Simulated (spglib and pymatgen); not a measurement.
```yaml
crystal:
  lattice:
    - [0.00000, 5.56341, 5.56341]
    - [5.56341, 0.00000, 5.56341]
    - [5.56341, 5.56341, 0.00000]
  atoms:
    - { symbol: Sc, position: [0.62500, 0.62500, 0.62500] }
    - { symbol: Sc, position: [0.12500, 0.62500, 0.62500] }
    - { symbol: Sc, position: [0.62500, 0.62500, 0.12500] }
    - { symbol: Sc, position: [0.62500, 0.12500, 0.62500] }
    - { symbol: Mn, position: [0.00000, 0.00000, 0.00000] }
    - { symbol: Mn, position: [0.25000, 0.25000, 0.25000] }
    - { symbol: Se, position: [0.86860, 0.39420, 0.86860] }
    - { symbol: Se, position: [0.38140, 0.38140, 0.38140] }
    - { symbol: Se, position: [0.39420, 0.86860, 0.86860] }
    - { symbol: Se, position: [0.38140, 0.38140, 0.85580] }
    - { symbol: Se, position: [0.86860, 0.86860, 0.39420] }
    - { symbol: Se, position: [0.85580, 0.38140, 0.38140] }
    - { symbol: Se, position: [0.86860, 0.86860, 0.86860] }
    - { symbol: Se, position: [0.38140, 0.85580, 0.38140] }
```

**Question.** Compute the reciprocal basis b1, b2, b3 (a_i·b_j = 2π δ_ij).

**Answer.** rows in 1/Å:
```
-0.5647   0.5647   0.5647
 0.5647  -0.5647   0.5647
 0.5647   0.5647  -0.5647
```

Zone volume 0.7203 Å⁻³.

**Question.** Reduce the Γ-centred 5×5×5 Monkhorst–Pack mesh by symmetry and time reversal: how many points are left?

**Answer.** 10 of 125.

The structure is the DFT-relaxed one (GGA, GGA+U or r2SCAN) of Materials Project entry mp-14928. Analysis: spglib and pymatgen, 0.01 Å.
